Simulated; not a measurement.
Species: [Ga(H)3(O(CH3)2)] (charge 0, multiplicity 1).

### Question
Give a relaxed geometry from PBE0-D3(BJ)/def2-SVP.

### Answer
Several could match; the one computed here: the end point of this relaxation, one of several conformers.
Cartesian coordinates (Å) in one orientation:
```xyz
13

Ga     0.209     0.029    -0.071
H      0.002     0.271    -1.624
H      0.249     1.291     0.879
H      0.894    -1.318     0.387
C     -2.223    -1.805    -0.126
O     -1.801    -0.552     0.372
C     -2.785     0.460     0.295
H     -2.471    -1.739    -1.200
H     -1.394    -2.509     0.015
H     -3.105    -2.154     0.436
H     -2.354     1.368     0.733
H     -3.677     0.160     0.869
H     -3.068     0.655    -0.754
```
